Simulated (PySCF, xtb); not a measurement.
C₁₈H₁₄N₂O₂, SMILES CN1C(=O)/C(=C2/C(=O)N(C)c3ccccc32)c2ccccc21.

xtb with GFN2-xTB at its own geometry gives an orbital gap of 1.60 eV and a dipole moment of 0.92 D.

The structure is a stationary point at B3LYP-D3(BJ)/def2-SVP.

### Question
What does ωB97X/def2-SVP (PySCF) give? (Estimate from the structure and the level; the computed values follow.)

### Answer
gap 7.04 eV (levels -8.02 and -0.98 eV), dipole 0.30 D.
